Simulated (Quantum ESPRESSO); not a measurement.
# BaHfO3(001), BaO on both faces: a series in the number of cells, part 13 of 16

Aim: how the results for BaHfO3(001), BaO on both faces change with the number of cells.

Quantum ESPRESSO 7.5; plane-wave DFT, PBE, GBRV ultrasoft pseudopotentials.

So far. Step 17 (Relaxing the ions, 3 cells): The relaxation lowers the energy by 9 meV an atom. Step 21 (Relaxation with pw.x, 4 cells): The relaxation lowers the energy by 7 meV an atom.

### 22. SCF with pw.x, 4 cells

Input file m3.f0.in:

```
&control
  prefix = 'm3.f0'
  outdir = './out'
  pseudo_dir = './pseudo'
  calculation = 'scf'
  tprnfor = .true.
  tefield = .true.
  dipfield = .true.
/
&system
  ibrav = 0
  nat = 22
  ntyp = 3
  ecutwfc = 40
  ecutrho = 200
  occupations = 'fixed'
  edir = 3
  emaxpos = 0.97
  eopreg = 0.04
  eamp = 0.0
  nbnd = 92
/
&electrons
  conv_thr = 1e-09
  mixing_beta = 0.4
  electron_maxstep = 120
  mixing_mode = 'plain'
/
ATOMIC_SPECIES
  Ba  137.3270  ba_pbe_v1.uspp.F.UPF
  O   15.9990  o_pbe_v1.2.uspp.F.UPF
  Hf  178.4900  hf_pbe_v1.uspp.F.UPF
CELL_PARAMETERS angstrom
  4.20402568300000 0.00000000000000 0.00000000000000
  0.00000000000000 4.20402568300000 0.00000000000000
  0.00000000000000 0.00000000000000 32.83143866723809
ATOMIC_POSITIONS crystal
  Ba  0.000000000000 0.000000000000 0.247682544700
  O   0.500000000000 0.500000000000 0.243966653400
  Hf  0.500000000000 0.500000000000 0.306225817500
  O   0.500000000000 0.000000000000 0.307077410200
  O   0.000000000000 0.500000000000 0.307077410200
  Ba  0.000000000000 0.000000000000 0.372707207900
  O   0.500000000000 0.500000000000 0.371871713500
  Hf  0.500000000000 0.500000000000 0.435739933700
  O   0.500000000000 0.000000000000 0.435877200000
  O   0.000000000000 0.500000000000 0.435877200000
  Ba  0.000000000000 0.000000000000 0.500000000000
  O   0.500000000000 0.500000000000 0.500000000000
  Hf  0.500000000000 0.500000000000 0.564260066300
  O   0.500000000000 0.000000000000 0.564122800000
  O   0.000000000000 0.500000000000 0.564122800000
  Ba  0.000000000000 0.000000000000 0.627292792100
  O   0.500000000000 0.500000000000 0.628128286500
  Hf  0.500000000000 0.500000000000 0.693774182500
  O   0.500000000000 0.000000000000 0.692922589800
  O   0.000000000000 0.500000000000 0.692922589800
  Ba  0.000000000000 0.000000000000 0.752317455300
  O   0.500000000000 0.500000000000 0.756033346600
K_POINTS automatic
  4 4 1 0 0 0
```

The run is started by

```bash
OMP_NUM_THREADS=1 mpirun -n 8 pw.x -nk 1 -in m3.f0.in > m3.f0.out
```

Output:

```text
[banner, memory and clock lines left out]
Program PWSCF v.7.5 starts
[...]
number of electrons       =       176.00
     number of Kohn-Sham states=           92
     kinetic-energy cutoff     =      40.0000  Ry
     charge density cutoff     =     200.0000  Ry
[...]
number of k points=    10
[...]
Dense  grid:   186795 G-vectors     FFT dimensions: (  36,  36, 288)
[...]
negative rho (up, down):  9.485E-01 0.000E+00
[...]
Starting wfcs are  169 randomized atomic wfcs
[...]
negative rho (up, down):  8.855E-01 0.000E+00
[...]
estimated scf accuracy    <     223.32486420 Ry
[...]
negative rho (up, down):  8.251E-01 0.000E+00
[...]
estimated scf accuracy    <   17887.77769735 Ry
[...]
negative rho (up, down):  8.045E-01 0.000E+00
[...]
estimated scf accuracy    <    4332.44587396 Ry
[...]
negative rho (up, down):  7.644E-01 0.000E+00
[...]
estimated scf accuracy    <   32952.87375728 Ry
[...]
negative rho (up, down):  7.748E-01 0.000E+00
[...]
estimated scf accuracy    <      44.53774265 Ry
[...]
negative rho (up, down):  7.843E-01 0.000E+00
[...]
estimated scf accuracy    <       8.79963567 Ry
[...]
negative rho (up, down):  8.340E-01 0.000E+00
[...]
estimated scf accuracy    <       6.50394145 Ry
[...]
negative rho (up, down):  8.649E-01 0.000E+00
[...]
estimated scf accuracy    <       1.89266660 Ry
[...]
negative rho (up, down):  8.830E-01 0.000E+00
[...]
estimated scf accuracy    <       1.01572984 Ry
[...]
negative rho (up, down):  9.053E-01 0.000E+00
[...]
estimated scf accuracy    <       0.81331353 Ry
[...]
negative rho (up, down):  9.374E-01 0.000E+00
[...]
estimated scf accuracy    <       0.64273592 Ry
[...]
negative rho (up, down):  9.268E-01 0.000E+00
[...]
estimated scf accuracy    <       0.76558981 Ry
[...]
negative rho (up, down):  9.056E-01 0.000E+00
[...]
estimated scf accuracy    <       0.33227396 Ry
[...]
negative rho (up, down):  9.032E-01 0.000E+00
[...]
estimated scf accuracy    <       0.05807979 Ry
[...]
negative rho (up, down):  9.018E-01 0.000E+00
[...]
estimated scf accuracy    <       0.00919396 Ry
[...]
negative rho (up, down):  9.002E-01 0.000E+00
[...]
estimated scf accuracy    <       0.00157728 Ry
[...]
negative rho (up, down):  8.991E-01 0.000E+00
[...]
estimated scf accuracy    <       0.00044013 Ry
[...]
negative rho (up, down):  8.987E-01 0.000E+00
[...]
estimated scf accuracy    <       0.00004452 Ry
[...]
negative rho (up, down):  8.987E-01 0.000E+00
[...]
estimated scf accuracy    <       0.00001537 Ry
[...]
negative rho (up, down):  8.988E-01 0.000E+00
[...]
estimated scf accuracy    <       0.00000271 Ry
[...]
negative rho (up, down):  8.988E-01 0.000E+00
[...]
estimated scf accuracy    <       0.00000025 Ry
[...]
negative rho (up, down):  8.988E-01 0.000E+00
[...]
estimated scf accuracy    <       0.00000005 Ry
[...]
negative rho (up, down):  8.988E-01 0.000E+00
[...]
estimated scf accuracy    <          8.5E-09 Ry
[...]
negative rho (up, down):  8.988E-01 0.000E+00
[...]
Total length         59.5607 bohr
[...]
estimated scf accuracy    <          2.3E-09 Ry
[...]
negative rho (up, down):  8.988E-01 0.000E+00
[...]
Computed dipole along edir(3) :
        Dipole                0.0000 Ry au,          0.0000 Debye
        Dipole field          0.0000 Ry au,
        Potential amp.       -0.0000 Ry
        Total length         59.5607 bohr
[...]
highest occupied, lowest unoccupied level (ev):     4.0658    6.5584
!    total energy              =   -1410.49159632 Ry
     estimated scf accuracy    <          3.8E-10 Ry
[...]
one-electron contribution =  -12576.67103896 Ry
     hartree contribution      =    6355.51639710 Ry
     xc contribution           =    -537.82574671 Ry
     ewald contribution        =    5348.48879226 Ry
     electric field correction =       0.00000000 Ry
     convergence has been achieved in  25 iterations
     negative rho (up, down):  8.988E-01 0.000E+00
[...]
Total force =     0.000034     Total SCF correction =     0.000054
[...]
```

Elapsed: 3.8 min, on 8 MPI ranks of Arm Neoverse V2, shared host; peak memory 1.9 GiB; 31 min of CPU time.

Numbers from this step:

```
dipole along the normal              : 0 e·Å
conduction bottom, on the run's zero : 6.558 eV
gap by band count                    : 2.493 eV
```

### 23. SCF with pw.x, 4 cells: field 0.1 V/Å

m3.f1.in is the input of step 22 with these lines changed:

```diff
@@ -1,3 +1,3 @@
 &control
-  prefix = 'm3.f0'
+  prefix = 'm3.f1'
   outdir = './out'
@@ -19,3 +19,3 @@
   eopreg = 0.04
-  eamp = 0.0
+  eamp = 0.00194469
   nbnd = 92
@@ -27,2 +27,3 @@
   mixing_mode = 'plain'
+  startingpot = 'file'
 /
```

The run is started by

```bash
cp -r out/m3.f0.save out/m3.f1.save
OMP_NUM_THREADS=1 mpirun -n 8 pw.x -nk 1 -in m3.f1.in > m3.f1.out
```

Output:

```text
[banner, memory and clock lines left out]
Program PWSCF v.7.5 starts
[...]
number of electrons       =       176.00
     number of Kohn-Sham states=           92
     kinetic-energy cutoff     =      40.0000  Ry
     charge density cutoff     =     200.0000  Ry
[...]
number of k points=    10
[...]
Dense  grid:   186795 G-vectors     FFT dimensions: (  36,  36, 288)
[...]
The initial density is read from file :
[...]
negative rho (up, down):  8.988E-01 0.000E+00
[...]
Starting wfcs are  169 randomized atomic wfcs
[...]
negative rho (up, down):  8.988E-01 0.000E+00
[...]
estimated scf accuracy    <       0.01020329 Ry
[...]
negative rho (up, down):  8.988E-01 0.000E+00
[...]
estimated scf accuracy    <       0.00821785 Ry
[...]
negative rho (up, down):  8.988E-01 0.000E+00
[...]
estimated scf accuracy    <       0.00013445 Ry
[...]
negative rho (up, down):  8.988E-01 0.000E+00
[...]
estimated scf accuracy    <       0.00001459 Ry
[...]
negative rho (up, down):  8.988E-01 0.000E+00
[...]
estimated scf accuracy    <       0.00000118 Ry
[...]
negative rho (up, down):  8.988E-01 0.000E+00
[...]
estimated scf accuracy    <       0.00000183 Ry
[...]
negative rho (up, down):  8.988E-01 0.000E+00
[...]
estimated scf accuracy    <       0.00000035 Ry
[...]
negative rho (up, down):  8.988E-01 0.000E+00
[...]
estimated scf accuracy    <       0.00000022 Ry
[...]
negative rho (up, down):  8.988E-01 0.000E+00
[...]
estimated scf accuracy    <       0.00000002 Ry
[...]
negative rho (up, down):  8.988E-01 0.000E+00
[...]
estimated scf accuracy    <          6.3E-09 Ry
[...]
negative rho (up, down):  8.988E-01 0.000E+00
[...]
Computed dipole along edir(3) :
        Dipole                0.2896 Ry au,          0.7361 Debye
        Dipole field          0.0009 Ry au,
        E field amplitude [Ha a.u.]:  1.9447E-03
        Potential amp.        0.1209 Ry
        Total length         59.5607 bohr
[...]
highest occupied, lowest unoccupied level (ev):     4.1725    6.2248
!    total energy              =   -1410.49215925 Ry
     estimated scf accuracy    <          5.0E-10 Ry
[...]
one-electron contribution =  -12576.66178694 Ry
     hartree contribution      =    6355.50727203 Ry
     xc contribution           =    -537.82557939 Ry
     ewald contribution        =    5348.48879226 Ry
     electric field correction =      -0.00085721 Ry
     convergence has been achieved in  11 iterations
     negative rho (up, down):  8.988E-01 0.000E+00
[...]
Total force =     0.013998     Total SCF correction =     0.000099
[...]
```

The job ended after 84 s (8 MPI ranks; peak memory 1.7 GiB; 11 min of CPU time).

This step gave:

* free energy: -19190.7235 eV
* dipole along the normal: 0.1533 e·Å
* valence top, on the run's zero: 4.172 eV
* conduction bottom, on the run's zero: 6.225 eV
* gap by band count: 2.052 eV

### 24. Relaxation with pw.x, 4 cells: field 0.1 V/Å

m3.r1.in is the input of step 23 with these lines changed:

```diff
@@ -1,9 +1,11 @@
 &control
-  prefix = 'm3.f1'
+  prefix = 'm3.r1'
   outdir = './out'
   pseudo_dir = './pseudo'
-  calculation = 'scf'
-  tprnfor = .true.
+  nstep = 90
+  forc_conv_thr = 6e-05
+  calculation = 'relax'
   tefield = .true.
   dipfield = .true.
+  etot_conv_thr = 1e-07
 /
@@ -20,10 +22,9 @@
   eamp = 0.00194469
-  nbnd = 92
 /
 &electrons
-  conv_thr = 1e-09
+  conv_thr = 1e-10
   mixing_beta = 0.4
   electron_maxstep = 120
-  mixing_mode = 'plain'
-  startingpot = 'file'
+/
+&ions
 /
```

The run is started by

```bash
OMP_NUM_THREADS=1 mpirun -n 8 pw.x -nk 1 -in m3.r1.in > m3.r1.out
```

Output:

```text
[banner, memory and clock lines left out]
Program PWSCF v.7.5 starts
[...]
number of electrons       =       176.00
     number of Kohn-Sham states=           88
     kinetic-energy cutoff     =      40.0000  Ry
     charge density cutoff     =     200.0000  Ry
[...]
number of k points=    10
[...]
Dense  grid:   186795 G-vectors     FFT dimensions: (  36,  36, 288)
[...]
negative rho (up, down):  9.485E-01 0.000E+00
[...]
Starting wfcs are  169 randomized atomic wfcs
[...]
negative rho (up, down):  8.879E-01 0.000E+00
[...]
estimated scf accuracy    <     225.62468132 Ry
[...]
negative rho (up, down):  8.321E-01 0.000E+00
[...]
estimated scf accuracy    <   24078.79259213 Ry
[...]
negative rho (up, down):  8.042E-01 0.000E+00
[...]
estimated scf accuracy    <   56985.37404556 Ry
[...]
negative rho (up, down):  7.933E-01 0.000E+00
[...]
estimated scf accuracy    <    3183.84521035 Ry
[...]
negative rho (up, down):  7.776E-01 0.000E+00
[...]
estimated scf accuracy    <    1899.96951377 Ry
[...]
negative rho (up, down):  7.816E-01 0.000E+00
[...]
estimated scf accuracy    <      34.00917188 Ry
[...]
negative rho (up, down):  7.903E-01 0.000E+00
[...]
estimated scf accuracy    <      14.65221843 Ry
[...]
negative rho (up, down):  8.230E-01 0.000E+00
[...]
estimated scf accuracy    <      11.60700291 Ry
[...]
negative rho (up, down):  8.328E-01 0.000E+00
[...]
estimated scf accuracy    <       2.37948078 Ry
[...]
negative rho (up, down):  8.951E-01 0.000E+00
[...]
estimated scf accuracy    <       2.09446676 Ry
[...]
negative rho (up, down):  8.927E-01 0.000E+00
[...]
estimated scf accuracy    <       1.27729494 Ry
[...]
negative rho (up, down):  9.174E-01 0.000E+00
[...]
estimated scf accuracy    <       1.29962787 Ry
[...]
negative rho (up, down):  9.074E-01 0.000E+00
[...]
estimated scf accuracy    <       0.44701982 Ry
[...]
negative rho (up, down):  9.084E-01 0.000E+00
[...]
estimated scf accuracy    <       0.35663213 Ry
[...]
negative rho (up, down):  9.031E-01 0.000E+00
[...]
estimated scf accuracy    <       0.06928280 Ry
[...]
negative rho (up, down):  8.998E-01 0.000E+00
[...]
estimated scf accuracy    <       0.04247089 Ry
[...]
negative rho (up, down):  9.096E-01 0.000E+00
[...]
estimated scf accuracy    <       0.02198089 Ry
[...]
negative rho (up, down):  9.044E-01 0.000E+00
[...]
estimated scf accuracy    <       0.00269448 Ry
[...]
negative rho (up, down):  8.994E-01 0.000E+00
[...]
estimated scf accuracy    <       0.00095810 Ry
[...]
negative rho (up, down):  8.987E-01 0.000E+00
[...]
estimated scf accuracy    <       0.00014732 Ry
[...]
negative rho (up, down):  8.988E-01 0.000E+00
[...]
estimated scf accuracy    <       0.00003263 Ry
[...]
negative rho (up, down):  8.988E-01 0.000E+00
[...]
estimated scf accuracy    <       0.00000895 Ry
[...]
negative rho (up, down):  8.988E-01 0.000E+00
[...]
estimated scf accuracy    <       0.00000146 Ry
[...]
negative rho (up, down):  8.988E-01 0.000E+00
[...]
estimated scf accuracy    <       0.00000107 Ry
[...]
negative rho (up, down):  8.988E-01 0.000E+00
[...]
estimated scf accuracy    <       0.00000014 Ry
[...]
negative rho (up, down):  8.988E-01 0.000E+00
[...]
estimated scf accuracy    <       0.00000008 Ry
[...]
negative rho (up, down):  8.988E-01 0.000E+00
[...]
estimated scf accuracy    <          7.1E-09 Ry
[...]
negative rho (up, down):  8.988E-01 0.000E+00
[...]
estimated scf accuracy    <          2.9E-09 Ry
[...]
negative rho (up, down):  8.988E-01 0.000E+00
[...]
estimated scf accuracy    <          4.8E-10 Ry
[...]
negative rho (up, down):  8.988E-01 0.000E+00
[...]
estimated scf accuracy    <          2.2E-10 Ry
[...]
negative rho (up, down):  8.988E-01 0.000E+00
[...]
highest occupied level (ev):     4.1724
!    total energy              =   -1410.49215925 Ry
     estimated scf accuracy    <          2.1E-11 Ry
[...]
one-electron contribution =  -12576.66099023 Ry
     hartree contribution      =    6355.50649202 Ry
     xc contribution           =    -537.82559638 Ry
     ewald contribution        =    5348.48879226 Ry
     electric field correction =      -0.00085692 Ry
     convergence has been achieved in  31 iterations
     negative rho (up, down):  8.988E-01 0.000E+00
[...]
Total force =     0.014007     Total SCF correction =     0.000019
[...]
negative rho (up, down):  8.987E-01 0.000E+00
[...]
negative rho (up, down):  8.987E-01 0.000E+00
[...]
estimated scf accuracy    <       0.00003044 Ry
[...]
negative rho (up, down):  8.987E-01 0.000E+00
[...]
estimated scf accuracy    <       0.00001193 Ry
[...]
negative rho (up, down):  8.987E-01 0.000E+00
[...]
estimated scf accuracy    <       0.00000146 Ry
[...]
negative rho (up, down):  8.987E-01 0.000E+00
[...]
estimated scf accuracy    <       0.00000036 Ry
[...]
negative rho (up, down):  8.987E-01 0.000E+00
[...]
estimated scf accuracy    <       0.00000006 Ry
[...]
negative rho (up, down):  8.987E-01 0.000E+00
[...]
estimated scf accuracy    <       0.00000003 Ry
[...]
negative rho (up, down):  8.987E-01 0.000E+00
[...]
estimated scf accuracy    <          8.7E-09 Ry
[...]
negative rho (up, down):  8.987E-01 0.000E+00
[...]
estimated scf accuracy    <          1.7E-09 Ry
[...]
negative rho (up, down):  8.987E-01 0.000E+00
[...]
estimated scf accuracy    <          2.8E-10 Ry
[...]
negative rho (up, down):  8.987E-01 0.000E+00
[...]
estimated scf accuracy    <          1.0E-10 Ry
[...]
negative rho (up, down):  8.987E-01 0.000E+00
[...]
highest occupied level (ev):     4.0875
!    total energy              =   -1410.49226807 Ry
     estimated scf accuracy    <          2.4E-12 Ry
[...]
one-electron contribution =  -12576.64904376 Ry
     hartree contribution      =    6355.50144134 Ry
     xc contribution           =    -537.82574103 Ry
     ewald contribution        =    5348.48202662 Ry
     electric field correction =      -0.00095124 Ry
     convergence has been achieved in  11 iterations
     negative rho (up, down):  8.987E-01 0.000E+00
[...]
Total force =     0.002744     Total SCF correction =     0.000005
[...]
negative rho (up, down):  8.987E-01 0.000E+00
[...]
negative rho (up, down):  8.987E-01 0.000E+00
[...]
estimated scf accuracy    <       0.00000394 Ry
[...]
negative rho (up, down):  8.987E-01 0.000E+00
[...]
estimated scf accuracy    <       0.00000238 Ry
[...]
negative rho (up, down):  8.987E-01 0.000E+00
[...]
estimated scf accuracy    <       0.00000007 Ry
[...]
negative rho (up, down):  8.987E-01 0.000E+00
[...]
estimated scf accuracy    <       0.00000003 Ry
[...]
negative rho (up, down):  8.987E-01 0.000E+00
[...]
estimated scf accuracy    <          3.6E-09 Ry
[...]
negative rho (up, down):  8.987E-01 0.000E+00
[...]
estimated scf accuracy    <          1.0E-09 Ry
[...]
negative rho (up, down):  8.987E-01 0.000E+00
[...]
estimated scf accuracy    <          8.3E-11 Ry
[...]
negative rho (up, down):  8.987E-01 0.000E+00
[...]
highest occupied level (ev):     4.0822
!    total energy              =   -1410.49227529 Ry
     estimated scf accuracy    <          1.8E-11 Ry
[...]
one-electron contribution =  -12576.63282815 Ry
     hartree contribution      =    6355.49320263 Ry
     xc contribution           =    -537.82572600 Ry
     ewald contribution        =    5348.47404083 Ry
     electric field correction =      -0.00096460 Ry
     convergence has been achieved in   8 iterations
     negative rho (up, down):  8.987E-01 0.000E+00
[...]
Total force =     0.002086     Total SCF correction =     0.000021
[...]
negative rho (up, down):  8.987E-01 0.000E+00
[...]
negative rho (up, down):  8.987E-01 0.000E+00
[...]
estimated scf accuracy    <       0.00000498 Ry
[...]
negative rho (up, down):  8.987E-01 0.000E+00
[...]
estimated scf accuracy    <       0.00000285 Ry
[...]
negative rho (up, down):  8.987E-01 0.000E+00
[...]
estimated scf accuracy    <       0.00000007 Ry
[...]
negative rho (up, down):  8.987E-01 0.000E+00
[...]
estimated scf accuracy    <       0.00000004 Ry
[...]
negative rho (up, down):  8.987E-01 0.000E+00
[...]
estimated scf accuracy    <          5.9E-09 Ry
[...]
negative rho (up, down):  8.987E-01 0.000E+00
[...]
estimated scf accuracy    <          1.4E-09 Ry
[...]
negative rho (up, down):  8.987E-01 0.000E+00
[...]
estimated scf accuracy    <          2.1E-10 Ry
[...]
negative rho (up, down):  8.987E-01 0.000E+00
[...]
estimated scf accuracy    <          5.7E-11 Ry
[...]
negative rho (up, down):  8.987E-01 0.000E+00
[...]
negative rho (up, down):  8.987E-01 0.000E+00
[...]
estimated scf accuracy    <       0.00000712 Ry
[...]
negative rho (up, down):  8.987E-01 0.000E+00
[...]
estimated scf accuracy    <       0.00000018 Ry
[...]
negative rho (up, down):  8.987E-01 0.000E+00
[...]
estimated scf accuracy    <       0.00000011 Ry
[...]
negative rho (up, down):  8.987E-01 0.000E+00
[...]
estimated scf accuracy    <       0.00000002 Ry
[...]
negative rho (up, down):  8.987E-01 0.000E+00
[...]
estimated scf accuracy    <          7.0E-09 Ry
[...]
negative rho (up, down):  8.987E-01 0.000E+00
[...]
estimated scf accuracy    <          1.7E-09 Ry
[...]
negative rho (up, down):  8.987E-01 0.000E+00
[...]
estimated scf accuracy    <          5.9E-10 Ry
[...]
negative rho (up, down):  8.987E-01 0.000E+00
[...]
estimated scf accuracy    <          2.2E-11 Ry
[...]
negative rho (up, down):  8.987E-01 0.000E+00
[...]
highest occupied level (ev):     4.0800
!    total energy              =   -1410.49228903 Ry
     estimated scf accuracy    <          2.0E-12 Ry
[...]
one-electron contribution =  -12576.49860953 Ry
     hartree contribution      =    6355.42729346 Ry
     xc contribution           =    -537.82557627 Ry
     ewald contribution        =    5348.40558379 Ry
     electric field correction =      -0.00098050 Ry
     convergence has been achieved in  10 iterations
     negative rho (up, down):  8.987E-01 0.000E+00
[...]
Total force =     0.000588     Total SCF correction =     0.000006
[...]
negative rho (up, down):  8.987E-01 0.000E+00
[...]
Computed dipole along edir(3) :
        Dipole                0.3558 Ry au,          0.9044 Debye
        Dipole field          0.0011 Ry au,
        E field amplitude [Ha a.u.]:  1.9447E-03
        Potential amp.        0.0956 Ry
        Total length         59.5607 bohr
[...]
```

Wall time 14 min (8 MPI ranks); peak memory 2 GiB; 1.8 h of CPU time.

Step by step:

```
step  energy less that of the first step (eV)  largest force (eV/Å)
   1                                   0.0000                0.1249
   2                                  -0.0015                0.0348
   3                                  -0.0016                0.0259
   4                                  -0.0017                0.0178
   5                                  -0.0017                0.0133
   6                                  -0.0018                0.0081
   7                                  -0.0018                0.0049
   8                                  -0.0018                0.0026
   9                                  -0.0018                0.0022
  10                                  -0.0018                0.0013
```

Read from the output:

- free energy: -19190.7252 eV
- dipole along the normal: 0.1885 e·Å
- valence top, on the run's zero: 4.081 eV

[end of part 13 of 16]

[Logs are printed without paths, hosts, clocks, repeated set-up lines and the standing remarks that a program may print on its own settings, such as how far it seeks lower states.]

[Hosts, paths, dates, database ids (printed as entryN), source tags and the programs' standing remarks are cut or masked in the printed files.]

[Maps of the electrostatic potential energy from the unnamed code leave out the sawtooth potential of an applied field or a dipole correction, so their vacuum need not be flat; planar profiles and work functions include it.]
